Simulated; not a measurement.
Output of an unnamed-code run (abridged):

```
WARN output.stress: scf.convergence.dr2_threshold = 1e-7 eV (the SCF's general default) is looser than the 2e-10 eV advised for a printed stress (1e-10 eV for …
WARN output.stress: scf.exx.energy_threshold = 1e-6 eV is looser than the 2e-8 eV advised for a stress under a hybrid functional (1e-8 eV for each atom of the …
WARN dft: RAYON_NUM_THREADS=1 ignored (pool sized by the plan → 1); use --threads N
Pseudopotentials: kind: paw
Pseudopotential: Sr, paw, valence charge 10
Pseudopotential: Se, paw, valence charge 16
davidson cushion auto → on  (no smearing: the cushion is to keep the highest requested band from converging to the state above it …
Crystal: 2 atoms, lattice volume = 61.901 Å³
Basis set: ecut = 420 eV, 1243 PW (Γ), exchange–correlation on 60×60×60 points (8 copies of the dense FFT grid, shifted against one another)
Bands: 17, of which v1, the nominal top of the filled ones, is band 13 counted from 1 (12 counted from 0)
Symmetry: 48 space group operations
Space group: Fm-3m (ITA 225), of the structure as read, at distance tolerance 4.0e-5 Å
k-points: 16 of 216
PAW frozen core: Sr, regenerated for the run's functional, and the local potential with it
PAW frozen core: Se, regenerated for the run's functional, and the local potential with it
Initial density: superposition of atomic densities (neutral atoms: chi_scale 0, normalization atom), corrected by the library's trained network
Initial wavefunctions: pseudopotential atomic-orbital guess
Eigensolver: davidson
Functional: x = pbe(κ = 0.804, μ = 0.2195149727645171), c = pbe(β = 0.06672455060314922), warm-up for x = 0.75 pbe(κ = 0.804, μ = 0.2195149727645171) + 0.25 exact, c = pbe(β = 0.06672455060314922)
   [... inner SCF lines left out ...]
SCF 1 stopped early in 2 iterations: F = -9017.443934 eV  dr2 = 8.72e-5
Functional: x = 0.75 pbe(κ = 0.804, μ = 0.2195149727645171) + 0.25 exact, c = pbe(β = 0.06672455060314922)
Exchange kernel: α = 0.2500, full range, Wigner–Seitz truncation, v(0) = 19529.0165 eV·Å³, q-mesh 6×6×6, nearest image of the exchange supercell L = 26.64 Å, …
SCF 2 stopped early in 7 iterations: F = -9021.541961 eV  dr2 = 9.82e-7
hybrid outer 1: dexx = +7.590e-3 eV, tail = 4.24e-5 eV
Exchange kernel: α = 0.2500, full range, Wigner–Seitz truncation, v(0) = 19529.0165 eV·Å³, q-mesh 6×6×6, nearest image of the exchange supercell L = 26.64 Å, …
SCF 3 converged in 4 iterations: F = -9021.542136 eV  dr2 = 3.59e-9
hybrid outer 2: dexx = +4.849e-7 eV, tail = 2.23e-8 eV, Δε = 2.29e-3 eV (about 9.84e-5 eV left of the loop's levels)
hybrid SCF converged: 2 outer / 11 inner (+2 warm-up), last move |dexx| = 4.85e-7 eV, tail = 2.23e-8 eV
Stability not checked (fock_operator)
Free energy (F): -9021.542136 eV
Frozen-core exchange: fock
Harris-Foulkes:  -9021.542136 eV  (|F-HF|=1.40e-9)
Internal energy: -9021.542136 eV  (E = F + TS)
E sigma→0 (E₀):  -9021.542136 eV
Fermi energy:    5.516352 eV
--- Per-component energies (eV) ---
  E_band       = -555.883911
  E_kinetic    = 364.114922
  E_local      = -3295.276599  (includes V_loc(G=0)·N_el)
  E_nonlocal   = -395.511953
  E_hartree    = 1464.462390
  E_xc         = -214.560555
  E_vxc        = -202.190880  (∫ρ·V_xc dr)
  E_exx        = -102.619602  (= α·E_x^exact, valence–valence)
  E_paw        = -4569.418640  (= ΣΔE_a)
  E_vpaw       = 249.295127  (= ΣTr[D̂ρ^β])
  E_aug_tail   = -0.000638  (compensation charges beyond the density's cutoff)
  E_ewald      = -2271.278541
  E_core_change = -1.452921  (= ΣΔE_core)
  E_smearing   = -0.000000  (= −TS)
  E_closure    = 0.000000  (closes the sum)
  Σ components = -9021.542136   (vs F -9021.542136, Δ=1.82e-12)
--- Forces (eV/Å), atoms counted from 1 ---
  atom   1  Sr    -0.00000000     0.00000000    -0.00000000
  atom   2  Se    -0.00000000     0.00000000    -0.00000000
  max |Σ_I F_I| component: 4.26e-29 eV/Å
--- Stress (GPa, compression-positive) ---
       -0.212425      -0.000000      -0.000000
       -0.000000      -0.212425      -0.000000
        0.000000       0.000000      -0.212425
  P = ⅓ Tr σ = -0.2124 GPa (-2.124 kbar)
  The stress holds the Pulay correction. Without it, at fixed plane waves, as pw.x and ABINIT print it: P = -0.2227 GPa
--- Band table (eV; the first three rows and the last of 16) ---
  k-point 0: bands = ["-43.6740", "-43.6740", "-43.6700", "-43.6700", "-43.6700", "-30.8470", "-11.5472", "-11.5472", "-11.5472", "-6.8234", "5.5164", "5.5164", "5.5164", "10.0175", "11.2850", "11.2850", "11.2850"]
  k-point 1: bands = ["-43.6740", "-43.6740", "-43.6700", "-43.6700", "-43.6700", "-30.8442", "-11.6303", "-11.5501", "-11.5501", "-6.6407", "4.5052", "5.1607", "5.1607", "10.8176", "11.7168", "11.7168", "11.7246"]
  k-point 2: bands = ["-43.6739", "-43.6739", "-43.6700", "-43.6700", "-43.6700", "-30.8384", "-11.7842", "-11.5560", "-11.5560", "-6.2710", "3.1528", "4.5927", "4.5927", "11.2504", "12.8299", "12.8299", "13.4142"]
  k-point 15: bands = ["-43.6739", "-43.6739", "-43.6700", "-43.6700", "-43.6700", "-30.8317", "-11.7001", "-11.6455", "-11.6446", "-6.3333", "3.8107", "4.2014", "4.3671", "10.5776", "13.0478", "13.1757", "14.1043"]
```

The structure:

```xyz
2
Lattice="0.0000 3.1397 3.1397 3.1397 0.0000 3.1397 3.1397 3.1397 0.0000" Properties=species:S:1:pos:R:3 pbc="T T T"
Sr     0.0000     0.0000     0.0000
Se     3.1397     3.1397     3.1397
```

### Question
Write an input that gives this output.

### Answer
Other spellings and defaults could give the same log, and not every line can be read from it. The input that was run (DFT, PBE0, plane waves, default PAW files made with PBE):

Input for the unnamed code:
```yaml
crystal:
  lattice:
    - [0.000000, 3.139710, 3.139710]
    - [3.139710, 0.000000, 3.139710]
    - [3.139710, 3.139710, 0.000000]
  atoms:
    - { symbol: Sr, position: [0.000000, 0.000000, 0.000000] }
    - { symbol: Se, position: [0.500000, 0.500000, 0.500000] }
basis:
  ecutwfc: 420.0 eV
kpoints:
  mp_grid: { grid: [6, 6, 6] }
hamiltonian:
  xc: pbe0
  pseudopotentials: { kind: paw }
scf:
  occupations: { method: fixed }
output:
  forces: true
  eigenvalues: true
  stress: true
```

The starting cell comes from a database of computed structures (which also holds hypothetical and non-ambient phases and stackings), without a prior relaxation at this level. The unnamed code's pressure includes its estimate of the finite-basis (Pulay) stress.

The unnamed code is a quantum-chemistry and plane-wave program.
